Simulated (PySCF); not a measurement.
Gas-phase reaction: 2 H₃SiSiCl₃ + SiH₄ ⇌ 2 SiH₂ + 3 SiH₂Cl₂

Computed with PySCF and rigid-rotor harmonic-oscillator thermochemistry at 1 bar. † marks an energy on the PBE0/def2-TZVP geometry and frequencies; other levels use their own. CCSD(T) freezes the core. 6-31G* has spherical d functions here. All species are closed-shell singlets. B3LYP is the form with VWN-RPA correlation. H₃SiSiCl₃: computed as isolated molecules; such fragments, hydroxides, amides, oligomers or adducts are transient or little studied in the gas. CCSD(T) isn't extrapolated to the basis-set limit. The harmonic model lacks anharmonicity and excited electronic states, which grow with temperature; levels with a mode under 35 cm⁻¹ are left out. Internal rotation in H₃SiSiCl₃ is treated as a harmonic vibration of one conformer, which makes the entropy rough.

ΔH° and ΔS° at 298 K: B3LYP/6-31G* 438 kJ, 322 J/K; BLYP/def2-TZVP† 407 kJ, 318 J/K; CCSD(T)/def2-SVP† 435 kJ, 318 J/K.

Q: With the heat capacities included, give log10 K (1 bar) at 800, 1000, 1200, 1400, 1600 K from B3LYP/6-31G*, BLYP/def2-TZVP†, CCSD(T)/def2-SVP†.

A: 
```csv
T (K),B3LYP/6-31G*,BLYP/def2-TZVP†,CCSD(T)/def2-SVP†
800,-12.2,-10.5,-12.3
1000,-6.7,-5.4,-6.8
1200,-3.1,-2.0,-3.2
1400,-0.5,0.4,-0.7
1600,1.4,2.1,1.2
```
